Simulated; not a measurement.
# Stack of Sc2CS2 MXene under Ta2CCl2 MXene, unshifted in a perpendicular field, part 2 of 3

What dipole does a perpendicular field induce in the stack of Sc2CS2 MXene under Ta2CCl2 MXene, unshifted? A positive field points along +c.

Plane-wave DFT, r2SCAN-D4, built-in PAW.

So far. Step 2 (Relaxing the slab): The lattice constant a goes from 3.226 to 3.407 Å.

## Step 3: Atoms held, field 0

A sawtooth potential applies the field, turning back in the middle of the vacuum. With the dipole correction the typed value is the field outside the slab. The induced dipole is small, so the SCF threshold is tight.

The cell differs from the one that the last finished run ended in (c 61.396 → 32.162 Å).

File input.yaml:

```yaml
crystal:
  lattice:
    - [3.4071463402, 0.0, 0.0]
    - [-1.7035731701, 2.950675285, 0.0]
    - [0.0, 0.0, 32.1622105585]
  atoms:
    - { symbol: S, position: [0.3333333333, 0.6666666667, 0.2798315117] }
    - { symbol: Sc, position: [0.6666666667, 0.3333333333, 0.3267461794] }
    - { symbol: C, position: [0.0, 0.0, 0.3690194381] }
    - { symbol: Sc, position: [0.3333333333, 0.6666666667, 0.4112060518] }
    - { symbol: S, position: [0.6666666667, 0.3333333333, 0.4583956927] }
    - { symbol: Cl, position: [0.3333333333, 0.6666666667, 0.5492788761] }
    - { symbol: Ta, position: [0.6666666667, 0.3333333333, 0.6030268272] }
    - { symbol: C, position: [0.0, 0.0, 0.6343104651] }
    - { symbol: Ta, position: [0.3333333333, 0.6666666667, 0.6646302402] }
    - { symbol: Cl, position: [0.6666666667, 0.3333333333, 0.7201684883] }
kpoints:
  mp_grid: { grid: [18, 18, 1] }
  band_path:
    path: [[0, 0, 0], [0.5, 0, 0], [0.33333333, 0.33333333, 0], [0, 0, 0]]
    npoints: 16
hamiltonian:
  xc: r2scan
  dispersion: d4
scf:
  occupations: { method: fermi_dirac, width: 0.05 }
  convergence: { dr2_threshold: 1.0e-10 }
efield:
  axis: 3
  dipole_correction: true
  ramp_position: 0.97
  ramp_width: 0.06
  amplitude: 0
output:
  dos: { projected: true, e_range: [-6, 5] }
  bader: true
  write_potential: true
  write_density: true
  volumetric_format: npy
  elf: true
```

Command:

```
> dft run input.yaml --threads 8 --pin off --max-ram 12288MiB --backend cpu --events-out ev --progress --plain --runs-dir out
```

Numbers of over 12 decimals in the logs are rounded to 6 here.

What it wrote:

```text
[...]
Crystal: 10 atoms, lattice volume = 323.339 Å³
Basis set: ecut = 500 eV, 8253 PW (Γ), exchange–correlation on 100×100×960 points (64 copies of the dense FFT grid, shifted against one another)
Bands: 51, of which v1, the nominal top of the filled ones, is band 41 counted from 1 (40 counted from 0)
Symmetry: 6 space group operations
[...]
k-points: 37 of 324 (time reversal used)
[...]
SCF iter   1: F=—  HF=-28662.673333 eV  |F-HF|=—  |Δ(HF+E_count)|=         —  Δρ=8.26e-3  dr2=1.39e0  dr2_τ=2.90e-1  ethr=1.77e-3  p=0.116 e·Å  D=6.52e-2 V/Å  ΔV_dip=-2.10 eV  dr2_dipole=9.45e-2  V_vac-E_F(+/−)=5.34/7.44 eV  ⟨swp⟩=9.5  Hψ=9217  notcnv=0  defer=37
efield: sawtooth ramp at fractional position 0.9700 (set: `efield.ramp_position`, or a place that a band, a saddle search or an elastic batch's reference lends), width 0.0600; the density the first Hamiltonian is built on has a dipole p = 0.116 e·Å; the dipole correction subtracts the counter field D = 6.52e-2 V/Å, which shifts the + side's vacuum level by -2.10 eV against the − side's; the planar-averaged density in the ramp window peaks in size at 1.3e-5 e/Å³
[...]
SCF iter   2: F=—  HF=-28662.904878 eV  |F-HF|=—  |Δ(HF+E_count)|=   2.32e-1  Δρ=6.16e-3  dr2=8.73e-1  dr2_τ=2.63e-2  ethr=1.69e-3  p=0.247 e·Å  D=1.38e-1 V/Å  ΔV_dip=-4.44 eV  dr2_dipole=4.65e-2  V_vac-E_F(+/−)=2.65/7.10 eV  ⟨swp⟩=4.4  Hψ=3482  notcnv=0  defer=102
[...]
SCF iter  12: F=-28662.801566 eV  HF=-28662.801566 eV  |F-HF|=5.38e-10  |Δ(HF+E_count)|=  5.06e-10  Δρ=9.45e-8  dr2=5.30e-11  dr2_τ=2.46e-12  ethr=1.00e-12  p=0.181 e·Å  D=1.01e-1 V/Å  ΔV_dip=-3.26 eV  dr2_dipole=2.32e-11  V_vac-E_F(+/−)=3.86/7.12 eV  ⟨swp⟩=17.6  Hψ=6674  notcnv=0
SCF 1 converged in 12 iterations: F = -28662.801566 eV  dr2 = 5.30e-11
[...]
NSCF: frozen V_eff on 49 k-points
efield: sawtooth ramp at fractional position 0.9700 (kept from the solve that this one continues, or follows in the run), width 0.0600; the density the first Hamiltonian is built on has a dipole p = 0.181 e·Å; the dipole correction subtracts the counter field D = 1.01e-1 V/Å, which shifts the + side's vacuum level by -3.26 eV against the − side's; the planar-averaged density in the ramp window peaks in size at 1.1e-6 e/Å³
[...]
SCF converged after 12 iterations
Free energy (F): -28662.801566 eV
[...]
Internal energy: -28662.772853 eV  (E = F + TS)
E sigma→0 (E₀):  -28662.787210 eV
Entropy (-TS):   -0.028714 eV (-2.871 meV/atom)
Fermi energy:    2.722548 eV
Dipole field:    D = 0.101456 V/Å  (p = 0.181290 e·Å, saw-weighted, corrected)
Work function:   Φ+ = 3.8567 eV   Φ− = 7.1197 eV
Levels:          The Fermi level and band energies are counted from a zero that moves with the ramp; work functions are not
[...]
--- Band table (eV; the first three rows and the last of 37) ---
  k-point 0: bands = [... 37 lower, 2.6447, 2.6447, 3.1853, 3.2312, 3.8377, 4.1706, 4.1706, 4.4579, ... 6 higher]
  k-point 1: bands = [... 37 lower, 2.3896, 2.6286, 3.2099, 3.3057, 3.8766, 3.9166, 4.0659, 4.4650, ... 6 higher]
  k-point 2: bands = [... 37 lower, 1.9377, 2.5802, 3.1383, 3.2968, 3.3902, 3.8194, 3.8723, 4.4889, ... 6 higher]
  k-point 36: bands = [... 37 lower, 1.5998, 1.6893, 1.7487, 1.7740, 1.9016, 2.0113, 5.1141, 5.2104, ... 6 higher]
--- Bader charges: 10 sites ---
  site symbol  charge [e]  shift [e]
     0      S     -0.8878     0.0003
     1     Sc      1.7475     0.0006
     2      C     -1.7340     0.0006
     3     Sc      1.7564     0.0006
     4      S     -0.9872     0.0003
     5     Cl     -0.6453     0.0017
     6     Ta      1.7209     0.0032
     7      C     -1.9538     0.0026
     8     Ta      1.6748     0.0026
     9     Cl     -0.6915     0.0014
  estimated error of the sums over rays = 8.7e-4 e
```

Elapsed: 33 s, on 8 threads of INTEL XEON PLATINUM 8581C at 2.10GHz (Emerald Rapids), shared host; peak memory 2.3 GiB; 4.2 min of CPU time.

Numbers from this step:

| Item | Value |
| --- | --- |
| energy at zero smearing | -28662.7872 eV |
| work function, upper face | 3.857 eV |
| work function, lower face | 7.120 eV |
| dipole along the normal | 0.1813 e·Å |
| step between the vacuum levels | -3.263 eV |

Running mean over a fixed 2.5 Å (it still follows the layers) of the planar mean; the ramp of the sawtooth is left out. Electron's electrostatic potential energy less the Fermi level against z:

z (Å), electron's electrostatic potential energy less the Fermi level (eV) and a bar from the least value:
```
      3.5        7.1 ##############################
      4.0        7.1 ##############################
      4.5        7.1 ##############################
      5.0        7.1 ##############################
      5.5        7.1 ##############################
      6.0        7.1 ##############################
      6.5        7.0 ##############################
      7.0        6.6 #############################
      7.5        5.0 ###########################
      8.0        2.6 ########################
      8.5        0.4 #####################
      9.0       -2.1 #################
      9.5       -5.1 #############
     10.0       -6.1 ###########
     10.5       -5.9 ############
     11.0       -5.9 ############
     11.5       -5.5 ############
     12.0       -5.4 ############
     12.5       -5.8 ############
     13.0       -6.0 ############
     13.5       -6.0 ############
     14.0       -6.0 ############
     14.5       -3.8 ###############
     15.0       -1.1 ##################
     15.5        0.5 #####################
     16.0        1.4 ######################
     16.5        0.6 #####################
     17.0       -1.2 ##################
     17.5       -3.4 ###############
     18.0       -6.7 ###########
     18.5       -9.8 ######
     19.0      -10.9 #####
     19.5      -11.9 ###
     20.0      -13.6 #
     20.5      -14.2 
     21.0      -12.8 ##
     21.5      -11.3 ####
     22.0      -10.5 #####
     22.5       -8.8 ########
     23.0       -5.5 ############
     23.5       -3.1 ################
     24.0       -1.3 ##################
     24.5        1.1 ######################
     25.0        3.1 ########################
     25.5        3.7 #########################
     26.0        3.8 #########################
     26.5        3.9 #########################
     27.0        3.9 #########################
     27.5        3.9 #########################
     28.0        3.9 #########################
     28.5        3.9 #########################
```

The density of states has structure finer than the step of the table below, so its rows give means over 0.2 eV, whole bins alone (the curve runs from -6 to 1.99 eV). Peaks (eV: height): -5.06: 13.0, -4.59: 11.1, -2.36: 22.7, -0.84: 16.5, -0.68: 9.47, 1.14: 9.87, 1.77: 8.51.

The density of states by energy, zero at the Fermi level; means over each step:

energy (eV), density of states (states/eV a cell) and a bar:
```
     -5.8        3.3 #########
     -5.6        3.5 ##########
     -5.4        6.5 ####################
     -5.2        6.4 ###################
     -5.0        5.9 ##################
     -4.8        2.8 ########
     -4.6        6.5 ####################
     -4.4        4.8 ##############
     -4.2        1.1 ###
     -4.0        0.3 
     -3.8        0.4 
     -3.6        1.3 ###
     -3.4        2.2 ######
     -3.2        3.8 ###########
     -3.0        5.6 #################
     -2.8        4.6 ##############
     -2.6        4.3 #############
     -2.4        9.5 #############################
     -2.2        5.4 ################
     -2.0        3.5 ##########
     -1.8        4.2 ############
     -1.6        5.2 ################
     -1.4        4.8 ##############
     -1.2        6.2 ###################
     -1.0        8.6 ##########################
     -0.8        9.8 ##############################
     -0.6        7.5 #######################
     -0.4        6.0 ##################
     -0.2        4.8 ##############
      0.0        3.6 ###########
      0.2        4.0 ############
      0.4        4.4 #############
      0.6        3.6 ###########
      0.8        2.0 ######
      1.0        2.7 ########
      1.2        3.8 ###########
      1.4        1.1 ###
      1.6        0.9 ##
      1.8        4.9 ##############
```

Projected DOS per atom over height of the atomic layer and energy from the Fermi level. Layers: S Sc C Sc S Cl Ta C Ta Cl from below.

Ten even steps from '_' (0.00 states/eV) to '@' (2.23 states/eV), each cell a mean:
```
__________..%%__%%..
____________::__..__
____________==..++__
..__..__..__::__--__
::__--__..__--__==__
--..==..::__..__..__
++::##::==__..__..__
@@==@@==%%__..__..__
##--**--##__::__::__
**......**__::__::__
==......**__..__..__
**::==::**__::__::__
==..--..++__::__::__
**::....**__::__::__
::......--__..__..__
________..__________
____________________
__________::::%%::..
__________##::++::--
__________##::++::##
__________##::==::##
__________**::::::##
```
Columns: height of the atomic layer (Å) from 9 to 23.2 (not evenly spaced); rows upwards: energy from the Fermi level (eV) from -5.96 to 1.96.

Electronic bands along the path, in eV, zero at the Fermi level:

```
  point  band 38  band 39  band 40  band 41  band 42  band 43  band 44  band 45
      Γ    -0.08    -0.08     0.46     0.51     1.12     1.45     1.45     1.74
halfway    -0.85    -0.68    -0.38     0.16     0.30     0.48     1.36     1.94
      M    -1.07    -0.65    -0.31     0.25     0.59     1.27     1.71     1.96
halfway    -1.30    -0.94    -0.81    -0.49    -0.17     0.43     2.26     2.34
      K    -1.12    -1.03    -0.97    -0.95    -0.82    -0.71     2.39     2.49
halfway    -0.92    -0.73    -0.55    -0.33     0.12     0.89     1.42     1.79
      Γ    -0.08    -0.08     0.46     0.51     1.12     1.45     1.45     1.74
```

Valence density in the ca plane at fractional y = 0.333, with atoms of Sc and S and Ta and Cl within 0.2 Å of it. It is the smooth field of the valence electrons, not physical close to the nuclei.

Ten steps, logarithmic in the rise over the least value, from '0' (0.0 e/Å³) to '9' (7.1 e/Å³), each cell a mean:
```
00000000000000123334553222222345543111122335
00000000000000112247986321112456554210112257
00000000000000011259997311113454355310011268
00000000000000011258997311113455555310011258
00000000000000122236774222122455554210112246
00000000000001223333333332222334432101233333
00000000000001234432222333333222211001344332
00000000000001234432223343333222211001344432
00000000000001233332222333332233321101233332
```
Columns run along c (16.0 Å, from fractional 0.10 to 0.60 of the cell), rows up along a (3.4 Å). Atoms in or near the plane, at fractional coordinates: Sc at (0.33, 0.67), S at (0.46, 0.67).

Electrostatic potential energy in the ca plane at fractional y = 0.333, with atoms of Sc and S and Ta and Cl within 0.2 Å of it. With pseudopotentials it is smooth inside the atoms' cores, unlike the true potential.

Values in eV, 5 rows by 16 columns, each cell a mean:
```
  7  -4 -24   0   4   2 -17  -1   7   4 -12 -30  -3   1 -11 -14
  7 -14 -52  -7   6  -1 -29 -12   7   4 -27 -52  -8   3 -30 -39
  7  -4 -26  -1   4   2 -19  -1   7   4 -13 -32  -3   1 -12 -16
  4   2   2   4   1  -2   5   7   7   1   1  -1  -2  -8   2   5
  3   2   2   4   0  -2   5   8   7   1   1   0  -2  -8   2   5
```
Columns run along c (16.0 Å, from fractional 0.26 to 0.75 of the cell; values clipped at the 3rd and 97th percentile), rows up along a (3.4 Å). Atoms in or near the plane, at fractional coordinates: Sc at (0.33, 0.67), S at (0.46, 0.67), Ta at (0.60, 0.67), Cl at (0.72, 0.67).

ELF in the ca plane at fractional y = 0.333, with atoms of Sc and S and Ta and Cl within 0.2 Å of it. It is the smooth field of the valence electrons, not physical close to the nuclei.

Ten even steps from '0' (0.00) to '9' (0.90), each cell a mean:
```
00000000000000000245652243125420148999961024
00000000000000000011212777611211379768994000
00000000000000000000004723720112588305996000
00000000000000000000003746710111588526995000
00000000000000000123421577313310269989982002
00000000000000001367873111146520026888740036
00000000000000013678887411478621101343200268
00000000000000013688988522588621100111000278
00000000000000002578886200367620013676510157
```
Columns run along c (16.0 Å, from fractional 0.05 to 0.55 of the cell), rows up along a (3.4 Å). Atoms in or near the plane, at fractional coordinates: Sc at (0.33, 0.67), S at (0.46, 0.67).

The work function of the upper face is 3.86 eV.

## Step 4: Atoms held, field 0.03 V/Å

input.yaml, as its differences from that of step 3:

```diff
@@ -32,6 +32,4 @@
   ramp_width: 0.06
-  amplitude: 0
+  amplitude: 0.03
 output:
-  dos: { projected: true, e_range: [-6, 5] }
-  bader: true
   write_potential: true
@@ -39,2 +37 @@
   volumetric_format: npy
-  elf: true
```

What it wrote:

```text
[...]
Crystal: 10 atoms, lattice volume = 323.339 Å³
Basis set: ecut = 500 eV, 8253 PW (Γ), exchange–correlation on 100×100×960 points (64 copies of the dense FFT grid, shifted against one another)
Bands: 51, of which v1, the nominal top of the filled ones, is band 41 counted from 1 (40 counted from 0)
Symmetry: 6 space group operations
[...]
k-point 0: bands = [... 37 lower, 2.6405, 2.6405, 3.1802, 3.2295, 3.8369, 4.1666, 4.1666, 4.4564, ... 6 higher]
  k-point 1: bands = [... 37 lower, 2.3852, 2.6243, 3.2083, 3.3007, 3.8755, 3.9126, 4.0618, 4.4635, ... 6 higher]
  k-point 2: bands = [... 37 lower, 1.9333, 2.5759, 3.1367, 3.2927, 3.3854, 3.8154, 3.8710, 4.4874, ... 6 higher]
  k-point 36: bands = [... 37 lower, 1.5958, 1.6881, 1.7429, 1.7729, 1.8992, 2.0076, 5.1124, 5.2087, ... 6 higher]
[key lines of the parts left out:]
SCF converged after 12 iterations
Free energy (F): -28662.807397 eV
Fermi energy:    2.718867 eV
Dipole field:    D = 0.116084 V/Å  (p = 0.207429 e·Å, saw-weighted, corrected)
```

Elapsed: 20 s, on 8 threads; peak memory 2.2 GiB.

The dipole is 0.207 e·Å, 0.0261 e·Å from its value without field.

## Step 5: Atoms held, field -0.03 V/Å

input.yaml, as its differences from that of step 4:

```diff
@@ -32,3 +32,3 @@
   ramp_width: 0.06
-  amplitude: 0.03
+  amplitude: -0.03
 output:
```

What it wrote:

```text
[...]
Crystal: 10 atoms, lattice volume = 323.339 Å³
Basis set: ecut = 500 eV, 8253 PW (Γ), exchange–correlation on 100×100×960 points (64 copies of the dense FFT grid, shifted against one another)
Bands: 51, of which v1, the nominal top of the filled ones, is band 41 counted from 1 (40 counted from 0)
Symmetry: 6 space group operations
[...]
k-point 0: bands = [... 37 lower, 2.6489, 2.6489, 3.1902, 3.2330, 3.8385, 4.1746, 4.1746, 4.4593, ... 6 higher]
  k-point 1: bands = [... 37 lower, 2.3939, 2.6328, 3.2115, 3.3107, 3.8778, 3.9206, 4.0699, 4.4665, ... 6 higher]
  k-point 2: bands = [... 37 lower, 1.9421, 2.5844, 3.1399, 3.3009, 3.3950, 3.8235, 3.8736, 4.4903, ... 6 higher]
  k-point 36: bands = [... 37 lower, 1.6038, 1.6906, 1.7545, 1.7750, 1.9040, 2.0150, 5.1157, 5.2121, ... 6 higher]
[key lines of the parts left out:]
SCF converged after 12 iterations
Free energy (F): -28662.796520 eV
Fermi energy:    2.726191 eV
Dipole field:    D = 0.086817 V/Å  (p = 0.155132 e·Å, saw-weighted, corrected)
```

Run time: 21 s. Hardware: 8 threads; peak memory 2.2 GiB; 2.7 min of CPU time.

The dipole is 0.155 e·Å, -0.0262 e·Å from its value without field.

## Step 6: Atoms held, field 0.15 V/Å

input.yaml, as its differences from that of step 5:

```diff
@@ -30,5 +30,5 @@
   dipole_correction: true
-  ramp_position: 0.97
-  ramp_width: 0.06
-  amplitude: -0.03
+  ramp_position: 0.9602
+  ramp_width: 0.0787
+  amplitude: 0.15
 output:
```

What it wrote:

```text
[...]
Crystal: 10 atoms, lattice volume = 323.339 Å³
Basis set: ecut = 500 eV, 8253 PW (Γ), exchange–correlation on 100×100×960 points (64 copies of the dense FFT grid, shifted against one another)
Bands: 51, of which v1, the nominal top of the filled ones, is band 41 counted from 1 (40 counted from 0)
Symmetry: 6 space group operations
[...]
k-point 0: bands = [... 37 lower, 2.6228, 2.6228, 3.1592, 3.2219, 3.8330, 4.1496, 4.1496, 4.4498, ... 6 higher]
  k-point 1: bands = [... 37 lower, 2.3669, 2.6066, 3.2011, 3.2797, 3.8701, 3.8959, 4.0449, 4.4570, ... 6 higher]
  k-point 2: bands = [... 37 lower, 1.9150, 2.5581, 3.1297, 3.2754, 3.3653, 3.7984, 3.8651, 4.4808, ... 6 higher]
  k-point 36: bands = [... 37 lower, 1.5789, 1.6824, 1.7189, 1.7679, 1.8890, 1.9918, 5.1049, 5.2014, ... 6 higher]
[key lines of the parts left out:]
SCF converged after 13 iterations
Free energy (F): -28662.838561 eV
Fermi energy:    2.703392 eV
Dipole field:    D = 0.174595 V/Å  (p = 0.311981 e·Å, saw-weighted, corrected)
```

Run time: 22 s. Hardware: 8 threads; peak memory 2.2 GiB; 2.8 min of CPU time.

The dipole is 0.312 e·Å, 0.131 e·Å from its value without field.

## Step 7: Single point, field 0.25 V/Å

input.yaml, as its differences from that of step 6:

```diff
@@ -32,3 +32,3 @@
   ramp_width: 0.0787
-  amplitude: 0.15
+  amplitude: 0.25
 output:
```

What it wrote:

```text
[...]
Crystal: 10 atoms, lattice volume = 323.339 Å³
Basis set: ecut = 500 eV, 8253 PW (Γ), exchange–correlation on 100×100×960 points (64 copies of the dense FFT grid, shifted against one another)
Bands: 51, of which v1, the nominal top of the filled ones, is band 41 counted from 1 (40 counted from 0)
Symmetry: 6 space group operations
[...]
k-point 0: bands = [... 37 lower, 2.6085, 2.6085, 3.1420, 3.2165, 3.8304, 4.1361, 4.1361, 4.4450, ... 6 higher]
  k-point 1: bands = [... 37 lower, 2.3522, 2.5923, 3.1958, 3.2628, 3.8659, 3.8829, 4.0313, 4.4522, ... 6 higher]
  k-point 2: bands = [... 37 lower, 1.9002, 2.5438, 3.1245, 3.2615, 3.3492, 3.7848, 3.8609, 4.4761, ... 6 higher]
  k-point 36: bands = [... 37 lower, 1.5655, 1.6784, 1.6993, 1.7645, 1.8813, 1.9792, 5.0994, 5.1960, ... 6 higher]
[key lines of the parts left out:]
SCF converged after 13 iterations
Free energy (F): -28662.874115 eV
Fermi energy:    2.691054 eV
Dipole field:    D = 0.223352 V/Å  (p = 0.399104 e·Å, saw-weighted, corrected)
```

Wall time 22 s (8 threads); peak memory 2.2 GiB; 2.8 min of CPU time.

The dipole is 0.399 e·Å, 0.218 e·Å from its value without field.

(Continued in part 3 of 3.)

[Logs are printed without paths, hosts, clocks, repeated set-up lines and the standing remarks that a program may print on its own settings, such as how far it seeks lower states.]

[Hosts, paths, dates, database ids (printed as entryN), source tags and the programs' standing remarks are cut or masked in the printed files.]

[Maps of the electrostatic potential energy from the program leave out the sawtooth potential of an applied field or a dipole correction, so their vacuum need not be flat; planar profiles and work functions include it.]

[The density of states shown here was stored with 400 of the rows of the run's finer table, so its peaks can read low, often by over a quarter, or be missed, and its means over a window can be off by a tenth or more.]
